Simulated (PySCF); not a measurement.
CH5AlAsF, SMILES [Al]([CH3])([AsH2])[F]. Geometry: B3LYP-D3(BJ)/def2-SVP. The structure was generated by enumeration; whether it is a known compound was not checked.

Problem. Give the equilibrium geometry at B3LYP-D3(BJ)/def2-SVP (PySCF confirms it by a frequency run) as Cartesian coordinates in Å. (Estimate from the structure and the level; the computed values follow.)

Solution. 
```xyz
9

Al    -0.9481     0.2787     0.2670
As     1.2919    -0.4524    -0.3538
H      1.7572    -0.3099     1.0970
H      1.6797     0.9885    -0.7014
F     -1.6167    -0.4872     1.5988
C     -2.0543     1.5779    -0.6721
H     -3.0524     1.1598    -0.8876
H     -1.6064     1.9150    -1.6205
H     -2.2108     2.4687    -0.0384
```
